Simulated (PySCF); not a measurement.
Gas-phase reaction: 2 SiH3 + C3H5 (allyl) ⇌ Si2H5 + C3H6 (cyclic)

Energies from PySCF (xtb for GFN2), thermal terms from the rigid-rotor harmonic-oscillator model, ideal gas at 1 bar. † marks an energy on the PBE0/def2-TZVP geometry and frequencies; other levels use their own. MP2 freezes the core. Open shells (unrestricted): SiH3 (multiplicity 2), C3H5 (allyl) (multiplicity 2), Si2H5 (multiplicity 2); the rest are closed-shell singlets. GFN2 has no spin-polarisation term. Si2H5: computed as isolated molecules; such fragments, hydroxides, amides, oligomers or adducts are transient or little studied in the gas. MP2 isn't extrapolated to the basis-set limit. Warning, spin contamination: C3H5 (allyl) (MP2/def2-TZVPP†).

GFN2-xTB gives ΔH°(298 K) = -333 kJ.

**Question.** What do ωB97X-V/def2-TZVP†, MP2/def2-TZVPP†, PBE0/def2-QZVP† give?

**Answer.** ωB97X-V/def2-TZVP†: -297 kJ; MP2/def2-TZVPP†: -312 kJ; PBE0/def2-QZVP†: -280 kJ. For scale, ΔH°(298 K) is -333 kJ at this level, -286 kJ at ωB97M-V/def2-TZVP†, and runs from -341 to -140 kJ over the 20 levels computed († marks an energy on the PBE0/def2-TZVP geometry).
